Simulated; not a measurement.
Some atoms of an NVE trajectory of SiC (zinc blende; 3C polytype), cell Si32C32, with the crystal as the starting point [in the run: it stayed crystalline; mean temperature 293 K (target 300 K); density 3.20 g/cm³]; time step 1.0 fs, velocity Verlet. Computed with r2SCAN (plane waves, PAW). On the run's last frame a denser k-mesh moved the forces by 0.028 eV/Å rms, the static pressure by -0.18 GPa and the free energy by -61 meV/atom, which is about how far such values are converged.

| atom | mass (u) | x y z (Å) | v (Å/fs) | F (eV/Å) |
|---|---|---|---|---|
| C2 | 12.011 | 1.17296 3.21794 1.13666 | -0.001305 0.009243 -0.008419 | -1.5749 -0.2037 -0.1963 |
| Si6 | 28.085 | 0.04047 2.10289 2.18116 | 0.003080 -0.004841 0.000942 | 0.2160 -0.2277 0.3934 |
| C10 | 12.011 | 1.10312 3.19708 5.50084 | -0.002153 -0.001383 -0.001612 | 0.6786 -0.6646 -0.1402 |
| C26 | 12.011 | 1.10517 7.64422 5.52541 | -0.007310 -0.000694 -0.002088 | -0.2503 -1.1712 -0.6312 |
| Si40 | 28.085 | 6.59607 2.06092 -0.01685 | 0.004256 -0.002628 0.004780 | 0.0740 0.4990 1.0441 |
| C50 | 12.011 | 5.44009 7.48743 1.12741 | 0.000007 0.000525 -0.011099 | 0.5316 1.2749 0.7370 |
| Si62 | 28.085 | 4.38925 6.45066 6.59759 | 0.002782 0.003463 -0.000978 | 0.2790 -0.4830 -0.2597 |
| Si63 | 28.085 | 6.63648 4.28015 6.59371 | 0.003273 -0.001005 0.002052 | -0.7660 -0.1364 0.4192 |

**Question.** Give their positions one step later.

**Answer.** x' = x + vΔt + FΔt²/(2m), with 1 eV/(Å·u) = 0.0096485 Å/fs².
| atom | x' y' z' (Å) |
|---|---|
| C2 | 1.17103 3.22710 1.12816 |
| Si6 | 0.04358 2.09801 2.18217 |
| C10 | 1.10123 3.19543 5.49917 |
| C26 | 1.09776 7.64305 5.52307 |
| Si40 | 6.60034 2.05837 -0.01189 |
| C50 | 5.44031 7.48846 1.11661 |
| Si62 | 4.39208 6.45404 6.59657 |
| Si63 | 6.63962 4.27912 6.59583 |
